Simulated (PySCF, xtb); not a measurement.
B(H)(OMe)(NH2) (CH6BNO), SMILES B(N)OC. The values are those of a single conformer.

Harmonic wavenumbers (cm⁻¹) from GFN2-xTB (xtb 6.7.1) at its own minimum, in rising order: 130, 231, 277, 468, 511, 517, 802, 830, 936, 1070, 1128, 1155, 1170, 1334, 1413, 1485, 1487, 1538, 2641, 2915, 2928, 2982, 3509, 3560.

Question: What does B3LYP-D3(BJ)/def2-SVP run with PySCF give at its own minimum? (Estimate from the structure and the level; the computed values follow.)

Answer: 135, 244, 251, 446, 529, 590, 859, 910, 981, 1133, 1175, 1187, 1242, 1404, 1476, 1476, 1502, 1599, 2605, 2983, 3047, 3110, 3604, 3704. Paired by order, the mean absolute difference is 57 cm⁻¹ and the zero-point energies are 50.1 and 51.7 kcal/mol.
